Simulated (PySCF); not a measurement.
Gas-phase reaction: 2 GaH + 2 N2H2 ⇌ Ga2H6 + 2 N2

Method: PySCF energies plus ideal-gas RRHO corrections (1 bar). † marks an energy on the PBE0/def2-TZVP geometry and frequencies; other levels use their own. MP2 and CCSD(T) freeze the core. 6-31G* has spherical d functions here. All species are closed-shell singlets. B3LYP is the form with VWN-RPA correlation. Ga: all electrons, no relativistic terms. GaH, Ga2H6: computed as isolated molecules; such fragments, hydroxides, amides, oligomers or adducts are transient or little studied in the gas. MP2 isn't extrapolated to the basis-set limit. CCSD(T) isn't extrapolated to the basis-set limit.

```tsv
level	ΔH°(298 K), kJ
B3LYP/6-31G*	…
CCSD(T)/def2-TZVPP†	-693
HF/6-31G*	-676
HF/def2-TZVP†	…
M06-2X/def2-TZVP†	-653
MP2/def2-TZVPP†	-746
PBE/def2-TZVP†	-598
PBE0/def2-TZVP	…
r2SCAN/def2-TZVP†	…
ωB97M-V/def2-TZVP†	-644
```

Q: What belongs in the gaps?

A: 
- B3LYP/6-31G*, ΔH°(298 K), kJ: -568
- HF/def2-TZVP†, ΔH°(298 K), kJ: -679
- PBE0/def2-TZVP, ΔH°(298 K), kJ: -624
- r2SCAN/def2-TZVP†, ΔH°(298 K), kJ: -676
